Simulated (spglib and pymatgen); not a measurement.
```cif
data_Ho4O32Tl4W8
_chemical_formula_sum 'Ho4 Tl4 W8 O32'
_space_group_name_H-M_alt 'C2/c'
_space_group_IT_number 15
_space_group_name_Hall '-C 2yc'
_cell_length_a 10.88726
_cell_length_b 10.62149
_cell_length_c 7.48458
_cell_angle_alpha 90.000
_cell_angle_beta 130.126
_cell_angle_gamma 90.000
loop_
_atom_site_label
_atom_site_type_symbol
_atom_site_symmetry_multiplicity
_atom_site_Wyckoff_symbol
_atom_site_fract_x
_atom_site_fract_y
_atom_site_fract_z
_atom_site_occupancy
Ho1 Ho 4 e 0.00000 0.22410 0.25000 1
Tl1 Tl 4 e 0.00000 0.20316 0.75000 1
W1 W 8 f 0.19563 0.49469 0.22028 1
O1 O 8 f 0.31155 0.06947 0.05749 1
O2 O 8 f 0.21911 0.15689 0.62091 1
O3 O 8 f 0.02052 0.39020 0.46545 1
O4 O 8 f 0.12928 0.08511 0.19069 1
```

How many optical modes are there at Γ, of which symmetry, and which show in IR and Raman spectra?

Point group 2/m, 24 atoms in the primitive cell, 72 modes. Γ = 17Ag + 19Bg + 17Au + 19Bu. Acoustic: Au + 2Bu. IR active: 16Au + 17Bu. Raman active: 17Ag + 19Bg. Silent: none. (Labels as in phonopy's character tables, standard setting.)

Structure: Materials Project mp-1212131, relaxed with DFT. By spglib and pymatgen, symprec 0.01 Å.
